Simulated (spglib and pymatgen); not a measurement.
## CrNiAg₂F₇ in Imma

Space group Imma (No. 74); a = 7.449 Å, b = 10.556 Å, c = 7.716 Å, α = 90.00°, β = 90.00°, γ = 90.00°

```json
[
 {"atom": "Cr", "site": "4d", "symmetry": ".2/m.", "x": "0.2500", "y": "0.2500", "z": "0.7500"},
 {"atom": "Ni", "site": "4b", "symmetry": "2/m..", "x": "0.0000", "y": "0.0000", "z": "0.5000"},
 {"atom": "Ag", "site": "4a", "symmetry": "2/m..", "x": "0.0000", "y": "0.0000", "z": "0.0000"},
 {"atom": "Ag", "site": "4c", "symmetry": ".2/m.", "x": "0.2500", "y": "0.2500", "z": "0.2500"},
 {"atom": "F", "site": "8h", "symmetry": "m..", "x": "0.0000", "y": "0.0936", "z": "0.2725"},
 {"atom": "F", "site": "16j", "symmetry": "1", "x": "0.1966", "y": "0.1216", "z": "0.5790"},
 {"atom": "F", "site": "4e", "symmetry": "mm2", "x": "0.0000", "y": "0.7500", "z": "0.1650"}
]
```

Problem. List all atoms of the conventional cell.

Solution. 44 atoms, in fractional coordinates:

```tsv
atom	x	y	z
Cr	0.2500	0.2500	0.7500
Cr	0.2500	0.7500	0.2500
Cr	0.7500	0.2500	0.7500
Cr	0.7500	0.7500	0.2500
Ni	0.0000	0.0000	0.5000
Ni	0.0000	0.5000	0.5000
Ni	0.5000	0.0000	0.0000
Ni	0.5000	0.5000	0.0000
Ag	0.0000	0.0000	0.0000
Ag	0.0000	0.5000	0.0000
Ag	0.5000	0.0000	0.5000
Ag	0.5000	0.5000	0.5000
Ag	0.2500	0.2500	0.2500
Ag	0.2500	0.7500	0.7500
Ag	0.7500	0.2500	0.2500
Ag	0.7500	0.7500	0.7500
F	0.0000	0.0936	0.2725
F	0.0000	0.4064	0.2725
F	0.0000	0.5936	0.7275
F	0.0000	0.9064	0.7275
F	0.5000	0.0936	0.2275
F	0.5000	0.4064	0.2275
F	0.5000	0.5936	0.7725
F	0.5000	0.9064	0.7725
F	0.1966	0.1216	0.5790
F	0.1966	0.3784	0.5790
F	0.1966	0.6216	0.4210
F	0.1966	0.8784	0.4210
F	0.3034	0.1216	0.9210
F	0.3034	0.3784	0.9210
F	0.3034	0.6216	0.0790
F	0.3034	0.8784	0.0790
F	0.6966	0.1216	0.9210
F	0.6966	0.3784	0.9210
F	0.6966	0.6216	0.0790
F	0.6966	0.8784	0.0790
F	0.8034	0.1216	0.5790
F	0.8034	0.3784	0.5790
F	0.8034	0.6216	0.4210
F	0.8034	0.8784	0.4210
F	0.0000	0.2500	0.8350
F	0.0000	0.7500	0.1650
F	0.5000	0.2500	0.6650
F	0.5000	0.7500	0.3350
```

Structure: Materials Project mp-1213740, relaxed with DFT. By spglib and pymatgen, symprec 0.01 Å.
